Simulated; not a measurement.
## How a calculation on SiRu (P2_13, 8 atoms in the cell) responds to its settings

SiRu is taken in the cubic space group P2₁3 (No. 198), Pearson symbol cP8. Lattice parameters: a = 4.6987 Å, b = 4.6987 Å, c = 4.6987 Å, α = 90.00°, β = 90.00°, γ = 90.00°. Ru on 4a sees 4 Si at 2.394–2.451 Å and 3 Si at 2.634 Å and 6 Ru at 2.881 Å. Si on 4a sees 4 Ru at 2.394–2.451 Å and 3 Ru at 2.634 Å. (Neighbours: up to the widest gap in distance over summed covalent radii, below 1.35, at either atom; cation-cation and far metal-metal contacts left out.)

Base run A: LDA (PW92), default PAW files made with PBE, self-consistent single point.

Its settings: kpoints.mp_grid.grid = 5 5 5; kpoints.mp_grid.shift = 0.5 0.5 0.5; hamiltonian.xc = lda; hamiltonian.pseudopotentials = {kind: paw} (the program's default PAW files); scf.occupations.method = gaussian; scf.occupations.width = 0.0147 Ry.

The starting cell was generated: these elements placed on a structure prototype, without a prior relaxation; it need not be a known phase or ordering of this composition. Spin polarisation is off. In the base run, with a pressure of about -8 GPa the cell is away from its equilibrium volume at this level. The program's pressure includes its estimate of the finite-basis (Pulay) stress.

ΔF is the free energy per atom less that of run A. 

| run | scf.occupations.method, scf.occupations.width | ΔF (meV/atom) | pressure (GPa) | largest force (eV/Å) | TS (meV/atom) |
|---|---|---|---|---|---|
| A | gaussian, 0.0147 Ry | 0.00 | -7.91 | 0.453 | 7.1 |
| B | fermi_dirac, 0.022 Ry | -66.7 | -6.43 | 0.286 | 150.7 |
| C | cold, 0.022 Ry | 4.6 | -8.05 | 0.458 | -3.9 |
| D | tetrahedron, default | 2.2 | -8.00 | 0.487 | 0.0 |
| E | fixed, default | 2.2 | -8.00 | 0.487 | 0.0 |

Run D against A: The free energy rises by 2.2 meV/atom, the pressure hardly changes (-7.91 to -8.00 GPa) and the largest force goes from 0.453 to 0.487 eV/Å.

Run C against A: The free energy goes up by 4.6 meV/atom, the pressure goes from -7.91 to -8.05 GPa and the largest force hardly changes (0.453 to 0.458 eV/Å).

Run B against A: The free energy drops by 66.7 meV/atom, the pressure goes from -7.91 to -6.43 GPa and the largest force goes from 0.453 to 0.286 eV/Å.

Keys are those of the program.
